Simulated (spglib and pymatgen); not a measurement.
Space group Pnma (No. 62); a = 21.164 Å, b = 4.004 Å, c = 11.278 Å, α = β = γ = 90.00°

```json
[
 {"atom": "Lu", "site": "4c", "symmetry": ".m.", "x": "0.3920", "y": "0.2500", "z": "0.3147"},
 {"atom": "Lu", "site": "4c", "symmetry": ".m.", "x": "0.0274", "y": "0.2500", "z": "0.3773"},
 {"atom": "Lu", "site": "4c", "symmetry": ".m.", "x": "0.3400", "y": "0.2500", "z": "0.0294"},
 {"atom": "Lu", "site": "4c", "symmetry": ".m.", "x": "0.2318", "y": "0.2500", "z": "0.7414"},
 {"atom": "Lu", "site": "4c", "symmetry": ".m.", "x": "0.0073", "y": "0.7500", "z": "0.1103"},
 {"atom": "Lu", "site": "4c", "symmetry": ".m.", "x": "0.1396", "y": "0.2500", "z": "0.0616"},
 {"atom": "Ag", "site": "4c", "symmetry": ".m.", "x": "0.0766", "y": "0.2500", "z": "0.6334"},
 {"atom": "Te", "site": "4c", "symmetry": ".m.", "x": "0.1265", "y": "0.7500", "z": "0.2678"},
 {"atom": "Te", "site": "4c", "symmetry": ".m.", "x": "0.2641", "y": "0.2500", "z": "0.4578"}
]
```

Problem. Expand the sites to the full conventional cell.

Solution. 36 atoms, in fractional coordinates:

```json
[
 {"atom": "Lu", "x": "0.1080", "y": "0.7500", "z": "0.8147"},
 {"atom": "Lu", "x": "0.3920", "y": "0.2500", "z": "0.3147"},
 {"atom": "Lu", "x": "0.6080", "y": "0.7500", "z": "0.6853"},
 {"atom": "Lu", "x": "0.8920", "y": "0.2500", "z": "0.1853"},
 {"atom": "Lu", "x": "0.0274", "y": "0.2500", "z": "0.3773"},
 {"atom": "Lu", "x": "0.4726", "y": "0.7500", "z": "0.8773"},
 {"atom": "Lu", "x": "0.5274", "y": "0.2500", "z": "0.1227"},
 {"atom": "Lu", "x": "0.9726", "y": "0.7500", "z": "0.6227"},
 {"atom": "Lu", "x": "0.1600", "y": "0.7500", "z": "0.5294"},
 {"atom": "Lu", "x": "0.3400", "y": "0.2500", "z": "0.0294"},
 {"atom": "Lu", "x": "0.6600", "y": "0.7500", "z": "0.9706"},
 {"atom": "Lu", "x": "0.8400", "y": "0.2500", "z": "0.4706"},
 {"atom": "Lu", "x": "0.2318", "y": "0.2500", "z": "0.7414"},
 {"atom": "Lu", "x": "0.2682", "y": "0.7500", "z": "0.2414"},
 {"atom": "Lu", "x": "0.7318", "y": "0.2500", "z": "0.7586"},
 {"atom": "Lu", "x": "0.7682", "y": "0.7500", "z": "0.2586"},
 {"atom": "Lu", "x": "0.0073", "y": "0.7500", "z": "0.1103"},
 {"atom": "Lu", "x": "0.4927", "y": "0.2500", "z": "0.6103"},
 {"atom": "Lu", "x": "0.5073", "y": "0.7500", "z": "0.3897"},
 {"atom": "Lu", "x": "0.9927", "y": "0.2500", "z": "0.8897"},
 {"atom": "Lu", "x": "0.1396", "y": "0.2500", "z": "0.0616"},
 {"atom": "Lu", "x": "0.3604", "y": "0.7500", "z": "0.5616"},
 {"atom": "Lu", "x": "0.6396", "y": "0.2500", "z": "0.4384"},
 {"atom": "Lu", "x": "0.8604", "y": "0.7500", "z": "0.9384"},
 {"atom": "Ag", "x": "0.0766", "y": "0.2500", "z": "0.6334"},
 {"atom": "Ag", "x": "0.4234", "y": "0.7500", "z": "0.1334"},
 {"atom": "Ag", "x": "0.5766", "y": "0.2500", "z": "0.8666"},
 {"atom": "Ag", "x": "0.9234", "y": "0.7500", "z": "0.3666"},
 {"atom": "Te", "x": "0.1265", "y": "0.7500", "z": "0.2678"},
 {"atom": "Te", "x": "0.3735", "y": "0.2500", "z": "0.7678"},
 {"atom": "Te", "x": "0.6265", "y": "0.7500", "z": "0.2322"},
 {"atom": "Te", "x": "0.8735", "y": "0.2500", "z": "0.7322"},
 {"atom": "Te", "x": "0.2359", "y": "0.7500", "z": "0.9578"},
 {"atom": "Te", "x": "0.2641", "y": "0.2500", "z": "0.4578"},
 {"atom": "Te", "x": "0.7359", "y": "0.7500", "z": "0.5422"},
 {"atom": "Te", "x": "0.7641", "y": "0.2500", "z": "0.0422"}
]
```

The structure is the DFT-relaxed one (GGA, GGA+U or r2SCAN) of Materials Project entry mp-569414. Analysis: spglib and pymatgen, 0.01 Å.
